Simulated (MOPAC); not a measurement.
A run for MOPAC: PM6 on C3H9N (SMILES CCNC).

```
PM6 1SCF PRECISE CHARGE=0 THREADS=1
C3H9N

C     -1.42988635 1     0.50317451 1     0.26184574 1
C     -0.60288861 1    -0.77406538 1     0.08852238 1
N      0.64208520 1    -0.64334568 1    -0.65900712 1
C      1.64576971 1     0.21057446 1    -0.04344246 1
H     -1.70247120 1     0.92326855 1    -0.70994174 1
H     -2.35366358 1     0.29322434 1     0.80600655 1
H     -0.88516908 1     1.26753926 1     0.81816942 1
H     -0.35236316 1    -1.18305344 1     1.07235522 1
H     -1.21051735 1    -1.53134754 1    -0.41391476 1
H      0.44845353 1    -0.33234948 1    -1.60351454 1
H      1.91266869 1    -0.19964039 1     0.93375223 1
H      2.54698954 1     0.20939881 1    -0.65816767 1
H      1.34099263 1     1.25662200 1     0.10733676 1
```

It printed:

```
*******************************************************************************
 **                                                                           **
 **                              MOPAC v23.2.5                                **
 **                                                                           **
 *******************************************************************************
 ** MOPAC's Digital Object Identifier: https://doi.org/10.5281/zenodo.6511958 **
 **                                                                           **
 ** Please cite the open-source release paper for use of this MOPAC version:  **
 ** J. E. Moussa and J. J. P. Stewart (2026)                                  **
 ** MOPAC: An open-source semiempirical molecular orbital program             **
 ** J. Open Source Softw., 11(119), 8025, https://doi.org/10.21105/joss.08025 **
 *******************************************************************************

                              PM6 CALCULATION RESULTS

 *******************************************************************************
 *  PM6        - The PM6 Hamiltonian to be used
 *
 *
 *
 *                 CHARGE ON SYSTEM = 0
 *
 *
 *
 *  PRECISE    - TIGHTER CRITERIA TO BE USED
 *  1SCF       - DO 1 SCF AND THEN STOP
 *  THREADS=1  - MULTI-THREADING NOT USED
 *  T=         - A TIME OF 172800.0 SECONDS REQUESTED
 *  DUMP=N     - RESTART FILE WRITTEN EVERY 7200.0 SECONDS REQUESTED
 *******************************************************************************
PM6 1SCF PRECISE CHARGE=0 THREADS=1
 C3H9N

   ATOM   CHEMICAL          X               Y               Z
  NUMBER   SYMBOL      (ANGSTROMS)     (ANGSTROMS)     (ANGSTROMS)

     1       C         -1.42988635  *   0.50317451  *   0.26184574  *
     2       C         -0.60288861  *  -0.77406538  *   0.08852238  *
     3       N          0.64208520  *  -0.64334568  *  -0.65900712  *
     4       C          1.64576971  *   0.21057446  *  -0.04344246  *
     5       H         -1.70247120  *   0.92326855  *  -0.70994174  *
     6       H         -2.35366358  *   0.29322434  *   0.80600655  *
     7       H         -0.88516908  *   1.26753926  *   0.81816942  *
     8       H         -0.35236316  *  -1.18305344  *   1.07235522  *
     9       H         -1.21051735  *  -1.53134754  *  -0.41391476  *
    10       H          0.44845353  *  -0.33234948  *  -1.60351454  *
    11       H          1.91266869  *  -0.19964039  *   0.93375223  *
    12       H          2.54698954  *   0.20939881  *  -0.65816767  *
    13       H          1.34099263  *   1.25662200  *   0.10733676  *



          CARTESIAN COORDINATES

    NO.       ATOM           X           Y           Z

     1         C         -1.4299      0.5032      0.2618
     2         C         -0.6029     -0.7741      0.0885
     3         N          0.6421     -0.6433     -0.6590
     4         C          1.6458      0.2106     -0.0434
     5         H         -1.7025      0.9233     -0.7099
     6         H         -2.3537      0.2932      0.8060
     7         H         -0.8852      1.2675      0.8182
     8         H         -0.3524     -1.1831      1.0724
     9         H         -1.2105     -1.5313     -0.4139
    10         H          0.4485     -0.3323     -1.6035
    11         H          1.9127     -0.1996      0.9338
    12         H          2.5470      0.2094     -0.6582
    13         H          1.3410      1.2566      0.1073

 General Reference for PM6:
 "Optimization of Parameters for Semiempirical Methods V: Modification of NDDO Approximations
 and Application to 70 Elements", J. J. P. Stewart, J. Mol. Mod., 13, 1173-1213 (2007)
 URL: https://link.springer.com/article/10.1007/s00894-007-0233-4

           Empirical Formula: C3 H9 N  =    13 atoms



      MOLECULAR POINT GROUP   :   C1


      RHF CALCULATION, NO. OF DOUBLY OCCUPIED LEVELS = 13


 -------------------------------------------------------------------------------
 PM6 1SCF PRECISE CHARGE=0 THREADS=1
 C3H9N



     1SCF WAS SPECIFIED, SO BFGS WAS NOT USED
     SCF FIELD WAS ACHIEVED


                              PM6 CALCULATION
                                                       MOPAC v23.2.5 Linux




          FINAL HEAT OF FORMATION =         -9.36174 KCAL/MOL =     -39.16954 KJ/MOL


          COSMO AREA              =        110.23 SQUARE ANGSTROMS
          COSMO VOLUME            =         95.63 CUBIC ANGSTROMS

          IONIZATION POTENTIAL    =          8.814464 EV
          HOMO LUMO ENERGIES (EV) =         -8.814  3.251
          NO. OF FILLED LEVELS    =         13
          MOLECULAR WEIGHT        =         59.1108         POINT GROUP:  C1

          MOLECULAR DIMENSIONS (Angstroms)

            Atom       Atom       Distance
            H    12    H     6     5.11539
            H     9    H    13     3.08129
            H    11    H     5     2.82146


          SCF CALCULATIONS        =          1





   ATOM   CHEMICAL          X               Y               Z
  NUMBER   SYMBOL      (ANGSTROMS)     (ANGSTROMS)     (ANGSTROMS)

     1       C         -1.42988635  *   0.50317451  *   0.26184574  *
     2       C         -0.60288861  *  -0.77406538  *   0.08852238  *
     3       N          0.64208520  *  -0.64334568  *  -0.65900712  *
     4       C          1.64576971  *   0.21057446  *  -0.04344246  *
     5       H         -1.70247120  *   0.92326855  *  -0.70994174  *
     6       H         -2.35366358  *   0.29322434  *   0.80600655  *
     7       H         -0.88516908  *   1.26753926  *   0.81816942  *
     8       H         -0.35236316  *  -1.18305344  *   1.07235522  *
     9       H         -1.21051735  *  -1.53134754  *  -0.41391476  *
    10       H          0.44845353  *  -0.33234948  *  -1.60351454  *
    11       H          1.91266869  *  -0.19964039  *   0.93375223  *
    12       H          2.54698954  *   0.20939881  *  -0.65816767  *
    13       H          1.34099263  *   1.25662200  *   0.10733676  *

                             CARTESIAN COORDINATES

   1    C       -1.429886350     0.503174510     0.261845740
   2    C       -0.602888610    -0.774065380     0.088522380
   3    N        0.642085200    -0.643345680    -0.659007120
   4    C        1.645769710     0.210574460    -0.043442460
   5    H       -1.702471200     0.923268550    -0.709941740
   6    H       -2.353663580     0.293224340     0.806006550
   7    H       -0.885169080     1.267539260     0.818169420
   8    H       -0.352363160    -1.183053440     1.072355220
   9    H       -1.210517350    -1.531347540    -0.413914760
  10    H        0.448453530    -0.332349480    -1.603514540
  11    H        1.912668690    -0.199640390     0.933752230
  12    H        2.546989540     0.209398810    -0.658167670
  13    H        1.340992630     1.256622000     0.107336760


           Empirical Formula: C3 H9 N  =    13 atoms



      MOLECULAR POINT GROUP   :   C1


                  EIGENVALUES
 -31.35661 -26.37331 -23.83871 -21.18892 -17.05186 -15.75202 -14.90263 -14.11861
 -13.53396 -12.99882 -12.28478 -11.77130  -8.81446   3.25111   4.22308   5.09267
   5.47695   5.60065   5.72738   5.92670   6.06917   6.35331   6.61025   6.82573
   7.04064


              NET ATOMIC CHARGES AND DIPOLE CONTRIBUTIONS

  ATOM NO.   TYPE          CHARGE      No. of ELECS.   s-Pop       p-Pop
    1          C          -0.524143        4.5241     1.09025     3.43390
    2          C          -0.098138        4.0981     1.07652     3.02162
    3          N          -0.397826        5.3978     1.58651     3.81131
    4          C          -0.330698        4.3307     1.07816     3.25254
    5          H           0.151652        0.8483     0.84835
    6          H           0.155103        0.8449     0.84490
    7          H           0.154363        0.8456     0.84564
    8          H           0.132334        0.8677     0.86767
    9          H           0.130887        0.8691     0.86911
   10          H           0.207458        0.7925     0.79254
   11          H           0.151296        0.8487     0.84870
   12          H           0.147807        0.8522     0.85219
   13          H           0.119905        0.8801     0.88009
 DIPOLE           X         Y         Z       TOTAL
 POINT-CHG.    -0.175     0.505     0.414     0.676
 HYBRID        -0.424     1.035    -0.157     1.129
 SUM           -0.599     1.540     0.257     1.672


          ATOMIC ORBITAL ELECTRON POPULATIONS

     Atom    s        px        py        pz
    1  C   1.09025   1.14598   1.11128   1.17664
    2  C   1.07652   0.93049   1.00115   1.08998
    3  N   1.58651   1.13704   1.54994   1.12433
    4  C   1.07816   1.04592   1.06976   1.13686
    5  H   0.84835
    6  H   0.84490
    7  H   0.84564
    8  H   0.86767
    9  H   0.86911
   10  H   0.79254
   11  H   0.84870
   12  H   0.85219
   13  H   0.88009

 **********************
 *                    *
 * JOB ENDED NORMALLY *
 *                    *
 **********************




 == MOPAC DONE ==
```

The run finished.

Cost: very roughly 0.010 core-seconds.
